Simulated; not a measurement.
**Structural relaxation of random alloy of the hcp Ru-Mo line, x = 0.25 (64 atoms)**

How does random alloy of the hcp Ru-Mo line, x = 0.25 (64 atoms) relax, and what do bonds, charges and levels look like afterwards?

Main program and level: unnamed code; Kohn-Sham DFT, PBE, PAW (set soft_2), plane waves.

**1. The structure**

The cell holds 64 atoms: 48 Ru and 16 Mo. Cell: a = 10.935 Å, b = 10.935 Å, c = 8.720 Å, α = 90.0°, β = 90.0°, γ = 120.0°. It derives from Ru (hcp Ru-Mo) and Mo, repeated 4×4×2. Hcp Ru-Mo: 64 atoms, 16 of 64 Ru sites given to Mo at random, cell and internal coordinates interpolated linearly between the end members (Vegard's rule); not relaxed, displaced by a Gaussian of 0.02 Å. Lattice constants are starting values near those of PBE.

Limits known from the start: The host structure and its lattice constant were typed by rule, without a check against the phase diagram.

**2. Single point at the start**

The forces at the start show how far the geometry lies from a minimum of this functional.

input.yaml reads:

```yaml
crystal:
  lattice:
    - [10.935, 0.0, 0.0]
    - [-5.4675, 9.46999, 0.0]
    - [0.0, 0.0, 8.72]
  atoms:
    - { symbol: Ru, position: [0.00232, 0.99871, 0.99879] }
    - { symbol: Ru, position: [0.08228, 0.16849, 0.24472] }
    - { symbol: Ru, position: [0.00239, 0.99839, 0.50073] }
    - { symbol: Ru, position: [0.08442, 0.16975, 0.74527] }
    - { symbol: Mo, position: [0.999, 0.24919, 0.0026] }
    - { symbol: Ru, position: [0.08114, 0.4163, 0.24799] }
    - { symbol: Ru, position: [0.00069, 0.25123, 0.49748] }
    - { symbol: Ru, position: [0.08638, 0.41857, 0.75115] }
    - { symbol: Mo, position: [0.00093, 0.49856, 0.99972] }
    - { symbol: Mo, position: [0.08134, 0.6661, 0.25122] }
    - { symbol: Ru, position: [0.99832, 0.49916, 0.49842] }
    - { symbol: Ru, position: [0.08108, 0.66525, 0.74997] }
    - { symbol: Mo, position: [0.9982, 0.7505, 0.00381] }
    - { symbol: Ru, position: [0.08449, 0.91626, 0.24796] }
    - { symbol: Ru, position: [0.00042, 0.75357, 0.50012] }
    - { symbol: Mo, position: [0.08237, 0.91707, 0.75482] }
    - { symbol: Ru, position: [0.25087, 0.0013, 0.00069] }
    - { symbol: Ru, position: [0.33148, 0.16425, 0.2492] }
    - { symbol: Ru, position: [0.25024, 0.00124, 0.50192] }
    - { symbol: Ru, position: [0.33534, 0.16727, 0.75203] }
    - { symbol: Mo, position: [0.24994, 0.25265, 0.00118] }
    - { symbol: Ru, position: [0.3333, 0.4177, 0.24983] }
    - { symbol: Ru, position: [0.25367, 0.25321, 0.50501] }
    - { symbol: Ru, position: [0.32925, 0.41362, 0.74884] }
    - { symbol: Ru, position: [0.25122, 0.50185, 0.00072] }
    - { symbol: Ru, position: [0.32931, 0.66602, 0.2519] }
    - { symbol: Ru, position: [0.25123, 0.50161, 0.49949] }
    - { symbol: Mo, position: [0.33316, 0.66706, 0.75094] }
    - { symbol: Ru, position: [0.25049, 0.75025, 0.99846] }
    - { symbol: Ru, position: [0.33415, 0.91692, 0.25259] }
    - { symbol: Mo, position: [0.25239, 0.75039, 0.49914] }
    - { symbol: Ru, position: [0.33261, 0.91756, 0.75018] }
    - { symbol: Ru, position: [0.49942, 9.0e-05, 0.99858] }
    - { symbol: Mo, position: [0.58414, 0.16572, 0.25281] }
    - { symbol: Ru, position: [0.50136, 0.00125, 0.49749] }
    - { symbol: Ru, position: [0.58443, 0.16823, 0.74781] }
    - { symbol: Ru, position: [0.49955, 0.25007, 0.99685] }
    - { symbol: Mo, position: [0.5848, 0.41845, 0.24803] }
    - { symbol: Mo, position: [0.49926, 0.24723, 0.49991] }
    - { symbol: Ru, position: [0.58156, 0.41904, 0.75094] }
    - { symbol: Ru, position: [0.49914, 0.49836, 0.00292] }
    - { symbol: Ru, position: [0.58497, 0.66274, 0.25284] }
    - { symbol: Ru, position: [0.50333, 0.50071, 0.49725] }
    - { symbol: Mo, position: [0.58472, 0.66628, 0.74861] }
    - { symbol: Ru, position: [0.49833, 0.75116, 0.00182] }
    - { symbol: Ru, position: [0.58274, 0.91777, 0.24738] }
    - { symbol: Ru, position: [0.50152, 0.7501, 0.49957] }
    - { symbol: Mo, position: [0.58406, 0.9185, 0.75172] }
    - { symbol: Mo, position: [0.75111, 0.00029, 0.00018] }
    - { symbol: Ru, position: [0.83471, 0.16716, 0.25157] }
    - { symbol: Ru, position: [0.74686, 0.99486, 0.50238] }
    - { symbol: Ru, position: [0.8378, 0.1676, 0.74977] }
    - { symbol: Ru, position: [0.74962, 0.24975, 4.0e-05] }
    - { symbol: Ru, position: [0.83074, 0.41557, 0.24771] }
    - { symbol: Ru, position: [0.75014, 0.24937, 0.50114] }
    - { symbol: Mo, position: [0.83406, 0.41875, 0.75049] }
    - { symbol: Ru, position: [0.752, 0.496, 0.99852] }
    - { symbol: Ru, position: [0.83765, 0.67201, 0.24943] }
    - { symbol: Ru, position: [0.74984, 0.49952, 0.50305] }
    - { symbol: Ru, position: [0.83353, 0.6681, 0.74927] }
    - { symbol: Ru, position: [0.748, 0.75066, 0.00115] }
    - { symbol: Mo, position: [0.83558, 0.91643, 0.24858] }
    - { symbol: Ru, position: [0.75128, 0.75051, 0.50064] }
    - { symbol: Ru, position: [0.83442, 0.91912, 0.75085] }
kpoints:
  mp_grid: { grid: [2, 2, 2] }
hamiltonian:
  xc: pbe
scf:
  occupations: { method: fermi_dirac, width: 0.1 }
output:
  forces: true
```

Launch:

```sh
$ dft run input.yaml --threads 5 --pin off --max-ram 76800MiB --backend cuda --events-out ev --progress --plain --runs-dir out
```

Numbers of over 12 decimals in the logs are rounded to 6 here.

The log of the run:

```text
Engine: dft, x86_64-unknown-linux-gnu
Pseudopotentials: kind: paw
Pseudopotential: Ru, paw, valence charge 16, recommended cutoff 420 eV (normal), Ru.paw
Pseudopotential: Mo, paw, valence charge 14, recommended cutoff 420 eV (normal), Mo.paw
[... 5 lines on functional and potentials left out ...]
concurrent solve slots: 4 of 5 are kept, ahead of what memory takes: no pass of the eigensolver takes more rounds on 4
device memory: the entry about to start is reckoned to put 14.8 GiB on a device that reports 78.6 GiB free
GPU FFT provider: cuFFT
GPU libraries: cuBLAS 13.8.2, cuFFT 12.4.0, cuSOLVER 12.3.4
Crystal: 64 atoms, lattice volume = 902.994 Å³
Basis set: ecut = 420 eV, 17621 PW (Γ), exchange–correlation on 150×150×120 points (8 copies of the dense FFT grid, shifted against one another)
Bands: 596, of which v1, the nominal top of the filled ones, is band 496 counted from 1 (495 counted from 0)
Symmetry: 1 space group operations
Space group: P1 (ITA 1), of the structure as read, at distance tolerance 9.7e-5 Å
k-points: 8
[... 5 lines on functional and potentials left out ...]
Initial density: superposition of atomic densities (neutral atoms: chi_scale 0, normalization atom), corrected by the library's trained network
Initial wavefunctions: pseudopotential atomic-orbital guess
GPU buffer pool allocated for 337500 grid points (all kernels)
GPU transforms: local potential and band sums: pruned to the plane-wave sphere, on 75×75×60
Functional: x = pbe(κ = 0.804, μ = 0.219515), c = pbe(β = 0.066725)
SCF iter   1: F=—  HF=-361473.802204 eV  |F-HF|=—  |Δ(HF+E_count)|=         —  Δρ=1.01e-2  dr2=1.92e0  ethr=1.77e-3  ⟨swp⟩=5.0  Hψ=14712  notcnv=0
preconditioner: auto → Kerker (q_TF=auto, 2.771 Å⁻¹)  [metal: Δε(μ)=0.009 eV  Ē_g=4.563 eV  σ=0.100 eV  W_gap=0.02  n_scr=306 (ndim 8)  ℏωp=27.1 eV  f_vac=0.000  D(μ)=66.20/eV (n_scr^D=730)]
SCF iter   2: F=—  HF=-361473.784019 eV  |F-HF|=—  |Δ(HF+E_count)|=   1.82e-2  Δρ=5.47e-3  dr2=6.10e-1  ethr=1.93e-4  ⟨swp⟩=1.0  Hψ=5488  notcnv=0  defer=1
SCF iter   3: F=—  HF=-361473.776096 eV  |F-HF|=—  |Δ(HF+E_count)|=   7.92e-3  Δρ=6.50e-4  dr2=1.23e-2  ethr=6.15e-5  ⟨swp⟩=1.0  Hψ=4752  notcnv=0  defer=1
SCF iter   4: F=—  HF=-361473.777456 eV  |F-HF|=—  |Δ(HF+E_count)|=   1.36e-3  Δρ=1.44e-4  dr2=7.43e-4  ethr=1.24e-6  ⟨swp⟩=2.0  Hψ=5114  notcnv=0  defer=1
SCF iter   5: F=—  HF=-361473.773143 eV  |F-HF|=—  |Δ(HF+E_count)|=   4.31e-3  Δρ=5.31e-5  dr2=6.59e-5  ethr=7.49e-8  ⟨swp⟩=2.8  Hψ=8543  notcnv=0  defer=1
SCF iter   6: F=—  HF=-361473.775256 eV  |F-HF|=—  |Δ(HF+E_count)|=   2.11e-3  Δρ=1.63e-5  dr2=4.65e-6  ethr=6.64e-9  ⟨swp⟩=2.2  Hψ=6837  notcnv=0  defer=1
SCF iter   7: F=—  HF=-361473.775256 eV  |F-HF|=—  |Δ(HF+E_count)|=   1.26e-7  Δρ=4.75e-6  dr2=3.27e-7  ethr=4.69e-10  ⟨swp⟩=2.5  Hψ=8599  notcnv=0  defer=1
SCF iter   8: F=-361473.775256 eV  HF=-361473.775256 eV  |F-HF|=4.66e-9  |Δ(HF+E_count)|=   2.32e-8  Δρ=8.10e-7  dr2=8.12e-9  ethr=1.01e-11  ⟨swp⟩=3.0  Hψ=12830  notcnv=0
SCF 1 converged in 8 iterations: F = -361473.775256 eV  dr2 = 8.12e-9
  greatest PAW one-centre occupation: 0.998 electrons in one spin orbital (limit 2), on the Mo atom at site 8 (counted from 0), in its partial waves of l = 0
SCF converged after 8 iterations
Free energy (F): -361473.775256 eV
Harris-Foulkes:  -361473.775256 eV  (|F-HF|=4.66e-9)
Internal energy: -361471.602276 eV  (E = F + TS)
E sigma→0 (E₀):  -361472.688766 eV
Entropy (-TS):   -2.172980 eV (-33.953 meV/atom)
Fermi energy:    22.617025 eV
--- Per-component energies (eV) ---
  E_band       = -3550.836895
  E_kinetic    = 31772.578279
  E_local      = -74333.348620  (includes V_loc(G=0)·N_el)
  E_nonlocal   = 18754.958263
  E_hartree    = 24184.052543
  E_xc         = -12094.054747
  E_vxc        = -15163.134644  (∫ρ·V_xc dr)
  E_paw        = -217339.228783  (= ΣΔE_a)
  E_vpaw       = -12949.987732  (= ΣTr[D̂ρ^β])
  E_aug_tail   = -0.008194  (compensation charges beyond the density's cutoff)
  E_ewald      = -132416.551017
  E_smearing   = -2.172980  (= −TS)
  E_closure    = -0.000000  (closes the sum)
  Σ components = -361473.775256   (vs F -361473.775256, Δ=0.00e0)
--- Forces (eV/Å), atoms counted from 1 ---
  atom   1  Ru    -0.28992815     0.09313199     0.03522562
  atom   2  Ru     0.34387340     0.08103747     0.90099792
  atom   3  Ru    -0.34212320     0.32866763    -0.07172529
  atom   4  Ru     0.01895734    -0.09409341     0.09246892
  atom   5  Mo    -0.05456335     0.21000117    -0.30305126
  atom   6  Ru     0.49685635    -0.04454016     0.47488229
  atom   7  Ru    -0.03180176     0.00700897     0.16422215
  atom   8  Ru    -0.08947266    -0.31781057    -0.52783590
  atom   9  Mo    -0.18511493     0.14944115     0.06494140
  atom  10  Mo     0.40515177     0.09333938     0.47731140
  atom  11  Ru     0.14303569    -0.20759280     0.04709040
  atom  12  Ru     0.20927352     0.41488490    -0.32515271
  atom  13  Mo    -0.24703258    -0.21302958    -0.32072901
  atom  14  Ru     0.22063483     0.53628089     0.41227909
[...]
atom  63  Ru    -0.08932611     0.06160133     0.02774061
  atom  64  Ru     0.20094608    -0.33276037    -0.25011877
  max |Σ_I F_I| component: 7.43e-6 eV/Å
```

Elapsed: 4.7 s, on 1 × NVIDIA H100 80GB HBM3 with 5 threads of AMD EPYC 7R13 (Zen 3), shared host; peak memory 1.3 GiB; 7.9 s of CPU time.

That memory is the host's; the program planned up to 14.8 GiB on the GPU.

The run gave:

| Item | Value |
| --- | --- |
| free energy | -361473.7753 eV |
| free energy per atom | -5648.0277 eV/atom |
| SCF cycles | 8 |
| r.m.s. force component | 0.3212 eV/Å |
| longest force | 0.9678 eV/Å |
| Fermi energy | 22.62 eV |

The r.m.s. force component of 0.32 eV/Å sets the starting point.

Length of the force by element:

| element | coordination | atoms | mean length of the force (eV/Å) | spread | least | most |
| --- | --- | --- | --- | --- | --- | --- |
| Mo | all | 16 | 0.641 | 0.216 | 0.247 | 0.938 |
| Ru | all | 48 | 0.464 | 0.212 | 0.112 | 0.968 |

**3. Cell and atoms relaxed**

Cell and atoms are freed together, to release stress as well as forces.

Changes to input.yaml since step 2:

```diff
@@ -15 +15,5 @@
   forces: true
+relax:
+  f_tol: 0.04
+  max_steps: 150
+  cell: {}
```

The log of the run:

```text
[...]
GPU FFT provider: cuFFT
GPU libraries: cuBLAS 13.8.2, cuFFT 12.4.0, cuSOLVER 12.3.4
Crystal: 64 atoms, lattice volume = 902.994 Å³
Basis set: ecut = 420 eV, 17621 PW (Γ), exchange–correlation on 150×150×120 points (8 copies of the dense FFT grid, shifted against one another)
Bands: 596, of which v1, the nominal top of the filled ones, is band 496 counted from 1 (495 counted from 0)
Symmetry: 1 space group operations
[...]
k-points: 8
[...]
GPU buffer pool allocated for 337500 grid points (all kernels)
[...]
SCF iter   1: F=—  HF=-361473.802205 eV  |F-HF|=—  |Δ(HF+E_count)|=         —  Δρ=1.01e-2  dr2=1.92e0  ethr=1.77e-3  ⟨swp⟩=5.0  Hψ=14712  notcnv=0
[...]
SCF iter   8: F=-361473.775256 eV  HF=-361473.775256 eV  |F-HF|=4.60e-9  |Δ(HF+E_count)|=   2.28e-8  Δρ=8.12e-7  dr2=8.13e-9  ethr=1.01e-11  ⟨swp⟩=3.0  Hψ=12830  notcnv=0
SCF 1 converged in 8 iterations: F = -361473.775256 eV  dr2 = 8.13e-9
[...]
relax step   1: F+E_penalty+E_count = -361473.77525611 eV  Δ(F+E_penalty+E_count) = +0.000e0 eV  max|allowed force component| = 9.010e-1 eV/Å  Δτ_max = 0.0000 Å  P = +3.615 GPa  Ω = 902.994 Å³  (8 SCF iters, dr2 threshold 1.00e-7 eV, accepted)
[...]
relax step   2: F+E_penalty+E_count = -361474.19082707 eV  Δ(F+E_penalty+E_count) = -4.156e-1 eV  max|allowed force component| = 3.348e-1 eV/Å  Δτ_max = 0.0934 Å  P = -4.536 GPa  Ω = 929.284 Å³  energy of the carried Pulay correction = -1.047e-2 eV  (6 SCF iters, dr2 threshold 6.40e-6 eV, accepted)
[...]
relax step   3: F+E_penalty+E_count = -361474.66790627 eV  Δ(F+E_penalty+E_count) = -4.771e-1 eV  max|allowed force component| = 8.175e-2 eV/Å  Δτ_max = 0.0349 Å  P = +0.554 GPa  Ω = 911.719 Å³  energy of the carried Pulay correction = -3.509e-3 eV  (6 SCF iters, dr2 threshold 6.40e-6 eV, accepted)
[...]
relax step   4: F+E_penalty+E_count = -361474.67116532 eV  Δ(F+E_penalty+E_count) = -3.259e-3 eV  max|allowed force component| = 1.020e-1 eV/Å  Δτ_max = 0.0222 Å  P = -0.148 GPa  Ω = 913.979 Å³  energy of the carried Pulay correction = -4.412e-3 eV  (6 SCF iters, dr2 threshold 1.10e-6 eV, accepted)
[...]
relax step   5: F+E_penalty+E_count = -361474.67782797 eV  Δ(F+E_penalty+E_count) = -6.663e-3 eV  max|allowed force component| = 1.284e-2 eV/Å  Δτ_max = 0.0148 Å  P = +0.007 GPa  Ω = 913.478 Å³  energy of the carried Pulay correction = -4.212e-3 eV  (6 SCF iters, dr2 threshold 6.51e-7 eV, accepted)
[...]
relax step   6: F+E_penalty+E_count = -361474.68144948 eV  Δ(F+E_penalty+E_count) = -3.622e-3 eV  max|allowed force component| = 1.287e-2 eV/Å  Δτ_max = 0.0000 Å  P = +0.002 GPa  Ω = 913.478 Å³  stress off target by 9.93e-3 GPa  SCF on the basis re-selected at this cell (its energy is not comparable with the rows above)  (9 SCF iters)
basis re-selected at this cell: Δ(F+E_penalty+E_count) = -3.622e-3 eV, ΔP = -0.005 GPa vs the last step (what re-selecting the basis moved, of the pressure what is left beyond the Pulay correction that the steps carried, after the strain that the cell walked since its last selection, [...]
SCF converged after 9 iterations
Free energy (F): -361474.681449 eV
[...]
Internal energy: -361472.530864 eV  (E = F + TS)
E sigma→0 (E₀):  -361473.606157 eV
Entropy (-TS):   -2.150586 eV (-33.603 meV/atom)
Fermi energy:    22.310502 eV
[...]
--- Forces (eV/Å), atoms counted from 1 ---
  atom   1  Ru    -0.00597207    -0.00260571    -0.00279850
  atom   2  Ru     0.00690752    -0.00641746     0.00297839
  atom   3  Ru     0.01139840     0.00847480     0.00333228
  atom   4  Ru     0.00409675     0.00721162    -0.00446526
  atom   5  Mo    -0.00084449    -0.00216218    -0.00268313
  atom   6  Ru    -0.00152253     0.01054611    -0.00275394
  atom   7  Ru     0.00176194    -0.00531515     0.00373515
  atom   8  Ru     0.00422757    -0.00727087    -0.00173209
  atom   9  Mo     0.00138888     0.00154408     0.00327561
  atom  10  Mo     0.00044044     0.00286129     0.01286854
  atom  11  Ru     0.00070590     0.00147860     0.00038681
  atom  12  Ru     0.00413825     0.00334372     0.00256986
  atom  13  Mo    -0.00447738    -0.00494998    -0.00189438
  atom  14  Ru    -0.00525218    -0.00129538    -0.00623092
[...]
atom  63  Ru     0.00439069    -0.00486175     0.01024792
  atom  64  Ru     0.00589859    -0.00143665    -0.00077619
  max |Σ_I F_I| component: 8.23e-9 eV/Å
--- Stress (GPa, compression-positive) ---
        0.002926      -0.000989       0.005562
       -0.000989       0.000391       0.004583
        0.005562       0.004583       0.003974
  P = ⅓ Tr σ = 0.0024 GPa (0.024 kbar)
--- Band table (eV; the first three rows and the last of 8) ---
[...]
--- Relaxed structure (5 steps of the walk, 5 accepted, 1 SCFs on fresh bases) ---
  F+E_penalty+E_count = -361474.68144948 eV   max|allowed force component| = 1.287e-2 eV/Å   (the final SCF, on the basis selected at the relaxed cell)
  cell:  # Å, volume = 913.4780 Å³
    - [11.023762, 0.00379753, -0.00502853]
    - [-5.508592, 9.535511, 0.00138416]
    - [-0.00400995, -0.00104061, 8.688364]
  atoms:
    - { symbol: Ru, position: [0.000968593, 0.999606, 0.999916] }
    - { symbol: Ru, position: [0.085296, 0.169578, 0.251889] }
    - { symbol: Ru, position: [0.000110229, 1.000556, 0.499580] }
    - { symbol: Ru, position: [0.084234, 0.169147, 0.749208] }
[...]
- { symbol: Ru, position: [0.833799, 0.916415, 0.749220] }
```

Elapsed: 18 s, on 1 × NVIDIA H100 80GB HBM3 with 5 threads; peak memory 1.4 GiB.

That memory is the host's; the program planned up to 14.9 GiB on the GPU.

The program notes that the band table was not solved further than the SCF left it.

Relaxation path:

| step | energy less that of the first step (eV) | largest force component (eV/Å) | pressure (GPa) | volume (Å³) |
| --- | --- | --- | --- | --- |
| 1 | 0.0000 | 0.9010 | 3.61 | 902.99 |
| 2 | -0.4156 | 0.3348 | -4.54 | 929.28 |
| 3 | -0.8926 | 0.0817 | 0.55 | 911.72 |
| 4 | -0.8959 | 0.1020 | -0.15 | 913.98 |
| 5 | -0.9026 | 0.0128 | 0.01 | 913.48 |
| 6* | -0.9062 | 0.0129 | 0.00 | 913.48 |

Relaxation steps marked * repeat the geometry before them on a plane-wave basis chosen anew for their cell, so energy and pressure can jump there.

| cell as run | before | after | change |
| --- | --- | --- | --- |
| a (Å) | 10.935 | 11.024 | +0.8 % |
| b (Å) | 10.935 | 11.012 | +0.7 % |
| c (Å) | 8.720 | 8.688 | -0.4 % |
| α (°) | 90.00 | 89.99 | -0.0 % |
| β (°) | 90.00 | 90.05 | +0.1 % |
| volume (Å³/atom) | 14.11 | 14.27 | +1.2 % |

The atoms that moved most (Å, as changes of fractional coordinates times the final cell):

| atom | dx | dy | dz | length |
| --- | --- | --- | --- | --- |
| Mo16 | 0.030 | 0.029 | -0.079 | 0.089 |
| Mo48 | -0.022 | 0.035 | -0.067 | 0.079 |
| Mo39 | 0.002 | 0.027 | 0.071 | 0.076 |
| Mo28 | -0.022 | -0.056 | 0.043 | 0.074 |
| Mo34 | 0.025 | -0.007 | -0.064 | 0.069 |
| Ru2 | 0.027 | 0.010 | 0.062 | 0.069 |
| Ru58 | -0.015 | -0.060 | 0.013 | 0.063 |
| Mo49 | -0.038 | -0.049 | 0.011 | 0.062 |

The relaxation changed the energy by -14.2 meV/atom, and atoms moved by 0.042 Å r.m.s., 0.089 Å at most.

**4. Local order after relaxation**

Bonds before and after, by the cutoffs listed below:

| pair | bonds before | bonds after | mean before (Å) | mean after (Å) | spread before (Å) | spread after (Å) |
| --- | --- | --- | --- | --- | --- | --- |
| Ru-Ru | 210 | 210 | 2.713 | 2.718 | 0.034 | 0.035 |
| Ru-Mo | 156 | 156 | 2.713 | 2.726 | 0.034 | 0.044 |
| Mo-Mo | 18 | 18 | 2.715 | 2.770 | 0.032 | 0.051 |

Density 11.6 g/cm³, 14.27 Å³ an atom.

Pair distribution functions g(r), in bins of 0.1 Å:

| r (Å) | total | Ru-Ru | Ru-Mo | Mo-Mo |
| --- | --- | --- | --- | --- |
| 2.55 | 0.00 | 0.00 | 0.00 | 0.00 |
| 2.65 | 6.56 | 7.50 | 6.13 | 0.79 |
| 2.75 | 11.20 | 10.50 | 13.20 | 6.77 |
| 2.85 | 0.58 | 0.00 | 0.59 | 5.69 |
| 2.95 | 0.00 | 0.00 | 0.00 | 0.00 |
| 3.05 | 0.00 | 0.00 | 0.00 | 0.00 |
| 3.15 | 0.00 | 0.00 | 0.00 | 0.00 |
| 3.25 | 0.00 | 0.00 | 0.00 | 0.00 |
| 3.35 | 0.00 | 0.00 | 0.00 | 0.00 |
| 3.45 | 0.00 | 0.00 | 0.00 | 0.00 |
| 3.55 | 0.00 | 0.00 | 0.00 | 0.00 |
| 3.65 | 0.00 | 0.00 | 0.00 | 0.00 |
| 3.75 | 0.22 | 0.00 | 0.33 | 1.59 |
| 3.85 | 4.12 | 4.51 | 3.70 | 3.08 |
| 3.95 | 0.25 | 0.08 | 0.55 | 0.00 |
| 4.05 | 0.00 | 0.00 | 0.00 | 0.00 |
| 4.15 | 0.00 | 0.00 | 0.00 | 0.00 |
| 4.25 | 0.17 | 0.03 | 0.41 | 0.00 |
| 4.35 | 0.98 | 1.03 | 1.05 | 0.00 |
| 4.45 | 0.05 | 0.00 | 0.14 | 0.00 |
| 4.55 | 0.00 | 0.00 | 0.00 | 0.00 |
| 4.65 | 0.49 | 0.12 | 0.78 | 2.08 |
| 4.75 | 8.11 | 8.74 | 7.39 | 6.80 |
| 4.85 | 0.47 | 0.33 | 0.57 | 1.21 |
| 4.95 | 0.00 | 0.00 | 0.00 | 0.00 |
| 5.05 | 0.37 | 0.12 | 0.59 | 1.32 |
| 5.15 | 4.62 | 5.08 | 4.11 | 3.64 |
| 5.25 | 0.16 | 0.00 | 0.31 | 0.62 |
| 5.35 | 0.00 | 0.00 | 0.00 | 0.00 |
| 5.45 | 0.84 | 0.74 | 1.04 | 0.57 |
| 5.55 | 1.40 | 1.38 | 1.58 | 0.56 |
| 5.65 | 0.00 | 0.00 | 0.00 | 0.00 |
| 5.75 | 0.00 | 0.00 | 0.00 | 0.00 |
| 5.85 | 0.00 | 0.00 | 0.00 | 0.00 |
| 5.95 | 0.00 | 0.00 | 0.00 | 0.00 |
| 6.05 | 0.32 | 0.10 | 0.64 | 0.31 |
| 6.15 | 3.29 | 3.56 | 2.84 | 3.61 |
| 6.25 | 0.02 | 0.00 | 0.05 | 0.00 |
| 6.35 | 0.13 | 0.03 | 0.21 | 0.56 |
| 6.45 | 3.03 | 3.15 | 3.09 | 1.50 |
| 6.55 | 0.12 | 0.00 | 0.24 | 0.40 |
| 6.65 | 0.79 | 0.45 | 1.19 | 1.41 |
| 6.75 | 2.23 | 2.54 | 1.92 | 1.37 |
| 6.85 | 0.00 | 0.00 | 0.00 | 0.00 |

Neighbours by pair of elements; one cutoff, the widest of the pairs' first minima of g(r), serves all pairs of this metal:

| pair A-B | cutoff (Å) | bonds | mean length (Å) | spread (Å) | shortest (Å) | B about A | A about B |
| --- | --- | --- | --- | --- | --- | --- | --- |
| Ru-Ru | 3.18 | 210 | 2.72 | 0.035 | 2.65 | 8.75 | 8.75 |
| Ru-Mo | 3.18 | 156 | 2.73 | 0.044 | 2.63 | 3.25 | 9.75 |
| Mo-Mo | 3.18 | 18 | 2.77 | 0.051 | 2.65 | 2.25 | 2.25 |

How many atoms have how many bonded neighbours:

| element | mean | 12 |
| --- | --- | --- |
| Mo | 12 | 16 |
| Ru | 12 | 48 |

For some of the pairs, g(r) has its first main peak near 2.72 Å (Ru-Ru), 2.72 Å (Ru-Mo) and 2.78 Å (Mo-Mo). By these cutoffs all Mo atoms have 12 and all Ru atoms have 12 bonded neighbours.

[end of part 1 of 3]

[Logs are printed without paths, hosts, clocks, repeated set-up lines and the standing remarks that a program may print on its own settings, such as how far it seeks lower states.]

[Hosts, paths, dates, database ids (printed as entryN), source tags and the programs' standing remarks are cut or masked in the printed files.]
